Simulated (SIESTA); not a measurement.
Band structure of Ta3N (P1, 4 atoms in the cell).

```yaml
crystal:
  lattice:
    - [3.03222, 0.00000, 0.00000]
    - [-1.51611, 2.62598, 0.00000]
    - [0.00000, 0.00000, 7.52414]
  atoms:
    - { symbol: Ta, position: [0.02740, 0.99407, 0.49389] }
    - { symbol: Ta, position: [0.33016, 0.67042, 0.16700] }
    - { symbol: Ta, position: [0.65330, 0.31095, 0.83413] }
    - { symbol: N, position: [0.98914, 0.02456, 0.00498] }
```

Method: SIESTA with GGA PBEsol, numerical atomic orbitals TZP, PseudoDojo PBEsol standard norm-conserving potentials (rewritten from UPF to PSML).

Settings: XC.functional = GGA; XC.authors = PBEsol; potentials = PseudoDojo PBEsol standard; PAO.BasisSize = TZP; PAO.EnergyShift = 0.01 Ry; MeshCutoff = 300 Ry; kgrid.MonkhorstPack = 8 8 3; OccupationFunction = FD; ElectronicTemperature = 0.1 eV; MaxSCFIterations = 150; SCF.Mixer.Method = Pulay; SCF.Mixer.Weight = 0.2; SCF.Mixer.History = 8; SCF.DM.Tolerance = 1.0E-05.

The starting cell comes from a database of computed structures (which also holds hypothetical and non-ambient phases and stackings), without a prior relaxation at this level. Its atoms were displaced at random from the sites of space group no. 164. Spin-orbit coupling is off. Spin polarisation is off. Values carry the incompleteness of an atom-centred basis.

Levels in eV from the Fermi level, bands 19 to 24:
```csv
point,19,20,21,22,23,24
Γ,-1.50,-0.65,-0.63,-0.52,0.23,0.32
M,-2.98,-1.09,-0.64,0.28,0.87,1.06
K,-2.23,-1.38,-1.25,-0.43,0.32,0.45
A,-1.38,-1.21,-0.46,-0.41,0.58,0.63
L,-2.81,-1.28,-1.05,0.18,0.90,1.36
H,-2.22,-1.59,-1.32,-1.24,0.24,0.39
```

Bands cross the Fermi level along this path, so the cell is metallic at this level.

Higher empty bands are left out: an atom-centred basis made for the valence describes them poorly.
